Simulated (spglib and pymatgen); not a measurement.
CeAgSb₂: tetragonal, a = 4.3905 Å, b = 4.3905 Å, c = 10.7476 Å, α = 90.00°, β = 90.00°, γ = 90.00°.

Task: Compute d for (2 -1 1) and (2 1 -1) and their interplanar angle.

Result: d(2 -1 1) = 1.932 Å, d(2 1 -1) = 1.932 Å, angle between normals 56.7°; both lie in the zone [011].

Task: Give the spacings of the planes (331) and (1 -2 1) and the angle between them.

Result: d(331) = 1.030 Å, d(1 -2 1) = 1.932 Å, angle between normals 107.0°; both lie in the zone [5 -2 -9].

Task: Give the spacings of the planes (1 0 -1) and (311) and the angle between them.

Result: d(1 0 -1) = 4.064 Å, d(311) = 1.377 Å, angle between normals 34.7°; both lie in the zone [1 -4 1].

Coordinates from mp-510280 of the Materials Project (computed, not measured). Analysis: spglib and pymatgen, 0.01 Å.
